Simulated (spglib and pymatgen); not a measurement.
**RbVBr$_{3}$ in P-3c1**

Space group P-3c1 (No. 165); a = b = 12.8920 Å, c = 6.4583 Å, α = β = 90.00°, γ = 120.00°

```csv
atom,site,symmetry,x,y,z
Rb,6f,.2.,0.3322,0.3322,0.7500
V,4d,3..,0.3333,0.6667,0.0270
V,2b,-3..,0.0000,0.0000,0.0000
Br,12g,1,0.6662,0.1707,0.2223
Br,6f,.2.,0.1628,0.1628,0.2500
```

Question: Expand the sites to the full conventional cell.

Answer: 30 atoms, in fractional coordinates:

```tsv
atom	x	y	z
Rb	0.0000	0.3322	0.2500
Rb	0.0000	0.6678	0.7500
Rb	0.3322	0.0000	0.2500
Rb	0.3322	0.3322	0.7500
Rb	0.6678	0.0000	0.7500
Rb	0.6678	0.6678	0.2500
V	0.3333	0.6667	0.0270
V	0.3333	0.6667	0.5270
V	0.6667	0.3333	0.4730
V	0.6667	0.3333	0.9730
V	0.0000	0.0000	0.0000
V	0.0000	0.0000	0.5000
Br	0.1707	0.5045	0.7777
Br	0.1707	0.6662	0.2777
Br	0.3338	0.5045	0.2777
Br	0.3338	0.8293	0.7777
Br	0.4955	0.6662	0.7777
Br	0.4955	0.8293	0.2777
Br	0.5045	0.1707	0.7223
Br	0.5045	0.3338	0.2223
Br	0.6662	0.1707	0.2223
Br	0.6662	0.4955	0.7223
Br	0.8293	0.3338	0.7223
Br	0.8293	0.4955	0.2223
Br	0.0000	0.1628	0.7500
Br	0.0000	0.8372	0.2500
Br	0.1628	0.0000	0.7500
Br	0.1628	0.1628	0.2500
Br	0.8372	0.0000	0.2500
Br	0.8372	0.8372	0.7500
```

Coordinates from mp-568136 of the Materials Project (computed, not measured). Analysis: spglib and pymatgen, 0.01 Å.
